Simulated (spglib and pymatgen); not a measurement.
## NaB$_{3}$H$_{8}$ in Pmn2₁

Space group Pmn2₁ (No. 31); a = 8.1508 Å, b = 5.7501 Å, c = 4.6848 Å, α = 90.00°, β = 90.00°, γ = 90.00°

```json
[
 {"atom": "Na", "site": "2a", "symmetry": "m..", "x": "0.0000", "y": "0.4509", "z": "0.0901"},
 {"atom": "B", "site": "4b", "symmetry": "1", "x": "0.3909", "y": "0.2572", "z": "0.0959"},
 {"atom": "B", "site": "2a", "symmetry": "m..", "x": "0.0000", "y": "0.0001", "z": "0.6933"},
 {"atom": "H", "site": "4b", "symmetry": "1", "x": "0.1650", "y": "0.7140", "z": "0.3589"},
 {"atom": "H", "site": "4b", "symmetry": "1", "x": "0.3291", "y": "0.3801", "z": "0.2768"},
 {"atom": "H", "site": "4b", "symmetry": "1", "x": "0.3301", "y": "0.0598", "z": "0.1597"},
 {"atom": "H", "site": "2a", "symmetry": "m..", "x": "0.0000", "y": "0.0480", "z": "0.9449"},
 {"atom": "H", "site": "2a", "symmetry": "m..", "x": "0.0000", "y": "0.1657", "z": "0.5329"}
]
```

Question: What layers does a cut along (100) meet, and what is the surface unit cell?

Answer: Surface mesh 4.685 Å × 5.750 Å, angle 90.0°, area 26.94 Å². The stacking repeats (up to a lateral shift) every 8.151 Å. Layers (atoms within 0.1 Å grouped), per mesh:

```json
[
 {"layer": "1", "height (Å)": "0.02", "atoms": "H3", "gap to next (Å)": "0.48"},
 {"layer": "2", "height (Å)": "0.50", "atoms": "B", "gap to next (Å)": "0.89"},
 {"layer": "3", "height (Å)": "1.39", "atoms": "B H2 Na", "gap to next (Å)": "0.89"},
 {"layer": "4", "height (Å)": "2.28", "atoms": "B", "gap to next (Å)": "0.48"},
 {"layer": "5", "height (Å)": "2.77", "atoms": "H3", "gap to next (Å)": "1.33"},
 {"layer": "6", "height (Å)": "4.09", "atoms": "H3", "gap to next (Å)": "0.48"},
 {"layer": "7", "height (Å)": "4.58", "atoms": "B", "gap to next (Å)": "0.89"},
 {"layer": "8", "height (Å)": "5.47", "atoms": "B H2 Na", "gap to next (Å)": "0.89"},
 {"layer": "9", "height (Å)": "6.36", "atoms": "B", "gap to next (Å)": "0.48"},
 {"layer": "10", "height (Å)": "6.84", "atoms": "H3", "gap to next (Å)": "1.33"}
]
```

The structure is the DFT-relaxed one (GGA, GGA+U or r2SCAN) of Materials Project entry mp-1190348. Analysis: spglib and pymatgen, 0.01 Å.
